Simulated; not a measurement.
**Unnamed-code run on a (001) slab of Ru (cut from a parent of space group no. 194; 4 atoms in the cell): self-consistent single point**

Method: PBE, PAW files (plane waves; the unnamed code).

The input file:

Input for the unnamed code:
```yaml
# Ru
crystal:
  lattice:
    - [2.707830, 0.000000, 0.000000]
    - [-1.353915, 2.345050, 0.000000]
    - [0.000000, 0.000000, 20.402200]
  atoms:
    - { symbol: Ru, position_ang: [-0.028287, 1.506190, 9.099544] }
    - { symbol: Ru, position_ang: [1.367702, 0.735907, 6.916427] }
    - { symbol: Ru, position_ang: [0.110715, 1.589043, 13.449640] }
    - { symbol: Ru, position_ang: [1.257700, 0.858959, 11.338788] }
basis:
  ecutwfc: 30.9 Ry
kpoints:
  mp_grid: { grid: [9, 9, 1] }
hamiltonian:
  xc: pbe
  pseudopotentials: { paw: { folder: ./paw }, kind: paw }
scf:
  occupations: { method: cold, width: 0.01 Ry }
output:
  forces: true
  eigenvalues: true
  stress: true
```

Output (repeated stretches shortened):

```
Pseudopotentials: kind: paw
Pseudopotential: Ru, paw, valence charge 16
Crystal: 4 atoms, lattice volume = 129.554 Å³
Basis set: ecut = 420.4159175005146 eV, 2559 PW (Γ), exchange–correlation on 40×40×288 points (8 copies of the dense FFT grid, shifted against one another)
Bands: 39, of which v1, the nominal top of the filled ones, is band 32 counted from 1 (31 counted from 0)
Symmetry: 1 space group operations
Space group: P1 (ITA 1), of the structure as read, at distance tolerance 5.1e-5 Å
k-points: 41 of 81 (time reversal used)
Initial density: superposition of atomic densities (neutral atoms: chi_scale 0, normalization atom)
Initial wavefunctions: pseudopotential atomic-orbital guess
Eigensolver: davidson
Functional: x = pbe(κ = 0.804, μ = 0.2195149727645171), c = pbe(β = 0.06672455060314922)
SCF iter   1: F=—  HF=-23515.192599 eV  |F-HF|=—  |Δ(HF+E_count)|=         —  Δρ=7.61e-2  dr2=9.87e0  ethr=3.10e-3  ⟨swp⟩=7.8  Hψ=6944  notcnv=0
all-band conjugate gradients solve this SCF's bands
preconditioner: auto → LDOS
SCF iter   2: F=—  HF=-23515.096304 eV  |F-HF|=—  |Δ(HF+E_count)|=   9.63e-2  S|Δr|=    0.00e0  Δρ=7.66e-2  dr2=8.96e0  ethr=3.10e-3  ⟨swp⟩=3.8  Hψ=4443  notcnv=0  defer=45
SCF iter   3: F=—  HF=-23512.645016 eV  |F-HF|=—  |Δ(HF+E_count)|=    2.45e0  S|Δr|=    0.00e0  Δρ=7.59e-3  dr2=1.40e-1  ethr=3.10e-3  ⟨swp⟩=3.0  Hψ=4334  notcnv=0  defer=35
SCF iter   4: F=—  HF=-23512.626882 eV  |F-HF|=—  |Δ(HF+E_count)|=   1.81e-2  S|Δr|=    0.00e0  Δρ=3.38e-3  dr2=3.05e-2  ethr=2.18e-4  ⟨swp⟩=3.1  Hψ=3349  notcnv=0  defer=35
SCF iter   5: F=—  HF=-23512.621428 eV  |F-HF|=—  |Δ(HF+E_count)|=   5.45e-3  S|Δr|=    0.00e0  Δρ=9.17e-4  dr2=6.38e-4  ethr=4.76e-5  ⟨swp⟩=2.4  Hψ=2448  notcnv=0  defer=35
SCF iter   6: F=—  HF=-23512.622205 eV  |F-HF|=—  |Δ(HF+E_count)|=   7.77e-4  S|Δr|=    0.00e0  Δρ=2.60e-4  dr2=1.36e-4  ethr=9.97e-7  ⟨swp⟩=2.9  Hψ=2874  notcnv=0  defer=35
SCF iter   7: F=—  HF=-23512.622266 eV  |F-HF|=—  |Δ(HF+E_count)|=   6.14e-5  S|Δr|=    0.00e0  Δρ=8.34e-5  dr2=1.12e-5  ethr=2.12e-7  ⟨swp⟩=2.0  Hψ=2117  notcnv=0  defer=35
SCF iter   8: F=—  HF=-23512.622290 eV  |F-HF|=—  |Δ(HF+E_count)|=   2.44e-5  S|Δr|=    0.00e0  Δρ=3.12e-5  dr2=2.36e-6  ethr=1.75e-8  ⟨swp⟩=2.7  Hψ=2828  notcnv=0  defer=35
SCF iter   9: F=—  HF=-23512.622291 eV  |F-HF|=—  |Δ(HF+E_count)|=   7.78e-7  S|Δr|=    0.00e0  Δρ=9.67e-6  dr2=2.35e-7  ethr=3.69e-9  ⟨swp⟩=2.0  Hψ=2268  notcnv=0  defer=35
SCF iter  10: F=-23512.622291 eV  HF=-23512.622291 eV  |F-HF|=3.15e-8  |Δ(HF+E_count)|=   4.78e-9  S|Δr|=    0.00e0  Δρ=3.50e-6  dr2=5.30e-8  ethr=1.56e-10  ⟨swp⟩=12.2  Hψ=7628  notcnv=0
SCF 1 converged in 10 iterations: F = -23512.622291 eV  dr2 = 5.30e-8
SCF converged after 10 iterations
Stability not checked (fill_not_monotonic)
Free energy (F): -23512.622291 eV
Harris-Foulkes:  -23512.622291 eV  (|F-HF|=3.15e-8)
Internal energy: -23512.620450 eV  (E = F + TS)
E sigma→0 (E₀):  -23512.621677 eV
Entropy (-TS):   -0.001842 eV (-0.460 meV/atom)
Fermi energy:    6.914464 eV
Step filling:    the computed levels leave a gap of 0.0026 eV = 0.0 smearing widths
--- Per-component energies (eV) ---
  E_band       = -1262.547588
  E_kinetic    = 1831.264289
  E_local      = -72113.244844  (includes V_loc(G=0)·N_el)
  E_nonlocal   = 1653.854152
  E_hartree    = 34681.894761
  E_xc         = -675.165418
  E_vxc        = -853.280825  (∫ρ·V_xc dr)
  E_paw        = -14006.537511  (= ΣΔE_a)
  E_vpaw       = -1144.912266  (= ΣTr[D̂ρ^β])
  E_aug_tail   = 0.002574  (compensation charges beyond the density's cutoff)
  E_ewald      = 25115.311548
  E_smearing   = -0.001842  (= −TS)
  E_closure    = 0.000000  (closes the sum)
  Σ components = -23512.622291   (vs F -23512.622291, Δ=0.00e0)
--- Forces (eV/Å), atoms counted from 1 ---
  atom   1  Ru    -0.07815163     0.40684426    -0.17507637
  atom   2  Ru    -0.13206130    -0.04259349     0.99074642
  atom   3  Ru    -0.64744673     0.23925423    -0.19139502
  atom   4  Ru     0.85766136    -0.60350520    -0.62430419
  max |Σ_I F_I| component: 2.92e-5 eV/Å
--- Stress (GPa, compression-positive) ---
       -3.349993      -0.499496      -0.751439
       -0.499496      -4.218645      -0.269056
       -0.751439      -0.269056      -5.431000
  P = ⅓ Tr σ = -4.3332 GPa (-43.332 kbar)
  The stress holds the Pulay correction. Without it, at fixed plane waves, as pw.x and ABINIT print it: P = -4.4231 GPa
--- Band table (eV; the first three rows and the last of 41) ---
  k-point 0: bands = ["-66.3012", "-66.2083", "-65.8577", "-65.8019", "-36.6040", "-36.2326", "-35.8700", "-35.8358", "-35.7828", "-35.7668", "-35.7154", "-35.6187", "-35.4332", "-35.4219", "-35.3716", "-35.3673", "-0.4957", "0.6545", "1.0932", [...]
  k-point 1: bands = ["-66.2873", "-66.1968", "-65.8464", "-65.7903", "-36.5779", "-36.2287", "-35.9305", "-35.8955", "-35.8681", "-35.7915", "-35.6901", "-35.6261", "-35.5059", "-35.4517", "-35.4481", "-35.3898", "-0.0681", "1.0548", "1.4489", [...]
  k-point 2: bands = ["-66.2516", "-66.1676", "-65.8176", "-65.7607", "-36.5136", "-36.2739", "-36.1222", "-36.0604", "-35.9400", "-35.8423", "-35.7267", "-35.6790", "-35.6609", "-35.6051", "-35.4977", "-35.4398", "0.8997", "1.7356", "1.9912", [...]
  k-point 40: bands = ["-66.1864", "-66.1216", "-65.7675", "-65.7101", "-36.5512", "-36.4937", "-36.3224", "-36.1792", "-36.0734", "-35.9930", "-35.9638", "-35.8879", "-35.6698", "-35.6453", "-35.6191", "-35.5621", "1.4585", "1.5260", "1.7070", [...]
```

The run converged in 10 iterations.

The starting cell comes from a database of computed structures (which also holds hypothetical and non-ambient phases and stackings), without a prior relaxation at this level. The slab is cut from that crystal, and its faces are unrelaxed. Its atoms were displaced at random. Spin polarisation is off. Forces in this geometry exceed 1 eV/Å.
